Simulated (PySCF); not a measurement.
Gas-phase reaction: 2 WO2F2 + 3 Cl2 → WOF4 + 3 O + WCl6

Method: PySCF energies plus ideal-gas RRHO corrections (1 bar). † marks an energy on the PBE0/def2-TZVP geometry and frequencies; other levels use their own. MP2 freezes the core. Open shells (unrestricted): O (multiplicity 3); the rest are closed-shell singlets. Spin-orbit splitting is ignored; it lowers the true energy and changes the entropy of O. W: scalar-relativistic def2 core potential, no spin-orbit coupling. WO2F2: computed as isolated molecules; such fragments, hydroxides, amides, oligomers or adducts are transient or little studied in the gas. MP2 isn't extrapolated to the basis-set limit.

PBE/def2-TZVP† gives ΔH°(298 K) = 921 kJ.

What do BLYP/def2-TZVP†, MP2/def2-TZVPP†, PBE0/def2-TZVP give?

BLYP/def2-TZVP†: 931 kJ; MP2/def2-TZVPP†: 866 kJ; PBE0/def2-TZVP: 785 kJ. For scale, ΔH°(298 K) is 921 kJ at this level, 816 kJ at ωB97M-V/def2-TZVP†, and runs from 191 to 1308 kJ over the 17 levels computed.
